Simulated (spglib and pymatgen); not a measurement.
The cell below is in an arbitrary setting: basis, origin, orientation and order of atoms are not standard.

```cif
data_Gd2O12Rh2Sr6
_chemical_formula_sum 'Gd2 O12 Rh2 Sr6'
_space_group_name_H-M_alt 'P 1'
_space_group_IT_number 1
_cell_length_a 6.82351
_cell_length_b 9.80613
_cell_length_c 9.80613
_cell_angle_alpha 120.000
_cell_angle_beta 44.065
_cell_angle_gamma 135.935
loop_
_space_group_symop_operation_xyz
  'x, y, z'
loop_
_atom_site_label
_atom_site_type_symbol
_atom_site_fract_x
_atom_site_fract_y
_atom_site_fract_z
_atom_site_occupancy
Gd1 Gd 0.14528 0.27217 0.46769 1
Gd2 Gd 0.64528 0.77217 0.96769 1
O1 O 0.22656 0.47528 0.13038 1
O2 O 0.06400 0.73131 0.80500 1
O3 O 0.22656 0.60948 0.92683 1
O4 O 0.56400 0.56906 0.30500 1
O5 O 0.06400 0.06906 0.00855 1
O6 O 0.72656 0.97528 0.42683 1
O7 O 0.72656 0.10948 0.76458 1
O8 O 0.72656 0.31303 0.63038 1
O9 O 0.22656 0.81303 0.26458 1
O10 O 0.56400 0.43486 0.50855 1
O11 O 0.56400 0.23131 0.17080 1
O12 O 0.06400 0.93486 0.67080 1
Rh1 Rh 0.89528 0.52217 0.21769 1
Rh2 Rh 0.39528 0.02217 0.71769 1
Sr1 Sr 0.64528 0.40281 0.96769 1
Sr2 Sr 0.14528 0.64152 0.46769 1
Sr3 Sr 0.14528 0.90281 0.09833 1
Sr4 Sr 0.64528 0.77217 0.59833 1
Sr5 Sr 0.14528 0.27217 0.83704 1
Sr6 Sr 0.64528 0.14152 0.33704 1
```

Task: What is the symmetry of this crystal? Give space group, standard cell and sites.

Result: Trigonal, point group -3m, Pearson symbol hR22; the primitive cell holds 22 atoms. Sites, in one of the equivalent choices of origin:

Space group R-3c, hexagonal axes (No. 167); a = b = 9.8061 Å, c = 11.4264 Å, α = β = 90.00°, γ = 120.00°

| atom | site | symmetry | x | y | z |
|---|---|---|---|---|---|
| Sr | 18e | .2 | 0.3694 | 0.3694 | 0.7500 |
| Gd | 6a | 32 | 0.0000 | 0.0000 | 0.2500 |
| Rh | 6b | -3. | 0.0000 | 0.0000 | 0.0000 |
| O | 36f | 1 | 0.1804 | 0.0231 | 0.1104 |

The structure is the DFT-relaxed one (GGA, GGA+U or r2SCAN) of Materials Project entry mp-17355. Worked out with spglib and pymatgen to 0.01 Å.
